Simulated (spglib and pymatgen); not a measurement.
TbCuPb in P6₃mc

Space group P6₃mc (No. 186); a = b = 4.580 Å, c = 7.405 Å, α = β = 90.00°, γ = 120.00°

```tsv
atom	site	symmetry	x	y	z
Tb	2a	3m.	0.0000	0.0000	0.4959
Cu	2b	3m.	0.6667	0.3333	0.3242
Pb	2b	3m.	0.3333	0.6667	0.2258
```

The cell is strained by +2 % along [111]; perpendicular directions and fractional coordinates are kept.

Problem. Which space group has the crystal after this change?

Solution. Monoclinic, point group m (order 2, from 12), Pearson symbol mS12. (No energy is implied.) Sites in one of the equivalent settings:

Space group Cc (No. 9); a = 4.6056 Å, b = 7.9330 Å, c = 7.5127 Å, α = 90.00°, β = 91.02°, γ = 90.00°

| atom | site | symmetry | x | y | z |
|---|---|---|---|---|---|
| Tb | 4a | 1 | 0.0000 | 0.0000 | 0.0041 |
| Cu | 4a | 1 | 0.0000 | 0.3333 | 0.1758 |
| Pb | 4a | 1 | 0.0000 | 0.6667 | 0.2742 |

The structure is the DFT-relaxed one (GGA, GGA+U or r2SCAN) of Materials Project entry mp-20290. By spglib and pymatgen, symprec 0.01 Å.
